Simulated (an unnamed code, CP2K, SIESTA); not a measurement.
# Code comparison for ZrBrN (P1, 6 atoms in the cell)

Band-structure calculation.

```
ZrBrN
1.0
    3.61974     0.00000     0.00000
    0.00000     4.11929     0.00000
    0.00000     0.00000     9.02239
Zr Br N
2 2 2
Direct
  0.99452   0.48775   0.09433
  0.49275   0.00589   0.89976
  0.98100   0.98537   0.66943
  0.50911   0.51379   0.33459
  0.99881   0.99624   0.03194
  0.52381   0.51095   0.96995
```

Shared settings, as the unnamed code writes them: kpoints.mp_grid.grid = 5 4 2; scf.occupations.method = fixed. Potentials and cutoffs stand in the table.

| code | model | gap along the path (eV) | smallest direct gap (eV) | cutoff |
|---|---|---|---|---|
| CP2K | PBEsol, GPW, DZVP-MOLOPT-SR-GTH basis, GTH-PBE potentials (GTH_POTENTIALS) | 1.88 | 1.88 | grid 500 Ry |
| SIESTA | GGA PBEsol, numerical atomic orbitals DZP, PseudoDojo PBEsol standard norm-conserving potentials (rewritten from UPF to PSML) | 1.73 | 1.73 | grid 400 Ry |
| unnamed code | PBEsol, PAW files made with PBE | 1.90 | 1.90 | default |

The spread over the programs that give each value: gap along the path within 0.17 eV; smallest direct gap within 0.17 eV.

CP2K and SIESTA use small atom-centred bases, whose incompleteness enters pressures, forces and empty levels differently from a plane-wave cutoff.

The starting cell comes from a database of computed structures (which also holds hypothetical and non-ambient phases and stackings), without a prior relaxation at this level. Its atoms were displaced at random from the sites of space group no. 59.

Keys are those of the unnamed code.
